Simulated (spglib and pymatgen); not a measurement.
A powder of TiBe₁₂ is tetragonal.

Simulated powder pattern, Cu Kα, λ = 1.54184 Å (kinematic, ideal powder, no thermal factors, no anomalous dispersion; the 18 strongest lines at most, above 1 %, up to 2θ = 90°):

```
2θ (°)  I/Imax (%)
------  ----------
17.12          100
24.30           31
24.59           84
34.64           22
34.85           99
38.88           39
42.94           55
43.47           16
47.04           14
49.80           35
49.95           85
50.42           50
53.04           10
59.72           19
64.92          9.5
67.82           17
73.58           14
84.55           17
```

Task: Assign Miller indices and find the cell.

Result: Centring I, a = b = 7.325 Å, c = 4.164 Å, α = β = γ = 90.00°. Lines: 17.12° (110), 24.30° (200), 24.59° (101), 34.64° (220), 34.85° (211), 38.88° (310), 42.94° (301), 43.47° (002), 47.04° (112), 49.80° (400), 49.95° (321), 50.42° (202), 53.04° (330), 59.72° (312), 64.92° (510), 67.82° (431)+(501), 73.58° (422), 84.55° (323). The structure behind the pattern has space group I4/mmm (No. 139); the lines alone need not fix it.

Coordinates from mp-1104067 of the Materials Project (computed, not measured). Worked out with spglib and pymatgen to 0.01 Å.
